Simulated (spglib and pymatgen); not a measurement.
**K4Bi2O5: a form to analyse**

Space group P-1 (No. 2); a = 5.6722 Å, b = 9.5453 Å, c = 9.8062 Å, α = 106.70°, β = 104.96°, γ = 106.16°

| atom | site | symmetry | x | y | z |
|---|---|---|---|---|---|
| K | 2i | 1 | 0.6007 | 0.0081 | 0.6836 |
| K | 2i | 1 | 0.6299 | 0.3776 | 0.3675 |
| K | 2i | 1 | 0.6092 | 0.7017 | 0.0436 |
| K | 2i | 1 | 0.1230 | 0.2138 | 0.5489 |
| Bi | 2i | 1 | 0.1404 | 0.5414 | 0.2286 |
| Bi | 2i | 1 | 0.8953 | 0.1168 | 0.1243 |
| O | 2i | 1 | 0.2320 | 0.4600 | 0.8007 |
| O | 2i | 1 | 0.6505 | 0.2491 | 0.5805 |
| O | 2i | 1 | 0.1292 | 0.0065 | 0.7356 |
| O | 2i | 1 | 0.2561 | 0.1147 | 0.1072 |
| O | 2i | 1 | 0.1192 | 0.3715 | 0.3320 |

Task: List the strongest reflections for neutron radiation (λ = 1.5401 Å).

Result: Simulated powder pattern, neutron, λ = 1.5401 Å (kinematic, ideal powder, no thermal factors, coherent scattering alone; the 30 strongest lines at most, above 1 %, up to 2θ = 90°):

```csv
2θ (°),I/Imax (%),hkl
11.39,18,(0 -1 1)
17.48,17,(100)
18.90,22,(0 -1 2)
19.45,22,(0 -2 1)
20.31,17,(002)
20.69,25,(1 -1 1)
21.41,27,(-1 0 2)
31.55,92,(-2 1 1)+(102)
34.65,98,(0 -3 3)
34.74,100,(022)
46.44,37,(211)
47.39,33,(2 -4 2)
47.72,33,(2 2 -4)
48.54,15,(-3 1 1)+(-3 1 2)
48.79,32,(-2 3 3)
48.93,40,(0 -1 5)
49.88,14,(3 -2 0)+(1 -5 0)
50.82,48,(0 -5 1)+(0 -5 3)
53.51,16,(3 -2 1)+(0 -4 5)
58.23,17,(2 -2 4)
60.20,22,(2 4 -2)+(3 2 -2)
60.53,16,(-2 0 6)
61.91,18,(2 -6 0)
65.86,15,(-4 2 2)
70.77,11,(2 -7 1)+(-2 0 7)
73.10,17,(0 -6 6)
73.33,18,(044)
77.23,16,(3 4 -5)+(3 4 -2)
85.01,14,(0 -8 4)
85.17,14,(071)
```

Structure: Materials Project mp-29542, relaxed with DFT. (spglib and pymatgen; tolerance 0.01 Å.)
